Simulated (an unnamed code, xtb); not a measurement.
One start relaxed at several levels (xtb for GFN2-xTB, else the unnamed code in def2-TZVP; the unnamed code runs restricted): Ga2(CH3)2, start arrangement: linear.

```xyz
10

Ga    -0.3770    -0.7992    -0.8412
Ga     0.3770     0.7992     0.8412
C     -0.9889    -2.0962    -2.2064
H     -1.1555    -1.5786    -3.1511
H     -0.2292    -2.8657    -2.3434
H     -1.9191    -2.5591    -1.8773
C      0.9889     2.0962     2.2064
H      1.1555     1.5786     3.1511
H      1.9191     2.5591     1.8773
H      0.2292     2.8657     2.3434
```
Charge 0, spin multiplicity 1.

Bonds are judged by distance (1.2 times the sum of covalent radii, 1.32 for bridging hydrogen, 1.5 where pieces are held stiffly; atoms across a flat four-ring of two O, N, S or halogen bridges, and doubly bridged s-block atoms, are not joined).

```tsv
level	first stationary point	lowering from it (kcal/mol)	final structure	point group	C–Ga bonds (Å)	Ga–Ga bonds (Å)	C–H bonds (Å)	lowest mode (cm⁻¹)	rough cost (core-s, shared machine)
GFN2-xTB	very flat minimum (lowest mode 4 cm⁻¹; its symmetry is not resolved)	0.0	complex of CH3Ga + CH3Ga (closest contact Ga···Ga 3.6 Å)	D3d	2.150	-	1.102	4	-
PBE0-D3(BJ)	minimum	0.0	network as at the start; three-dimensional, 9 bonds (2 C with 4 neighbours, 2 Ga with 2 neighbours) [CH3][Ga][Ga][CH3]	C2h	2.007	2.612	1.092 to 1.095	46	300
```

GFN2-xTB: Another start of this set ends 3.47 kcal/mol lower at this level (CH3Ga + CH3Ga, closest contact Ga···H 2.83 Å; C2h).
GFN2-xTB: Distances between the pieces and their soft modes are only loosely converged.
PBE0-D3(BJ): Another start of this set ends 2.82 kcal/mol lower at this level ([CH3][Ga]([CH3])[Ga]; C2).
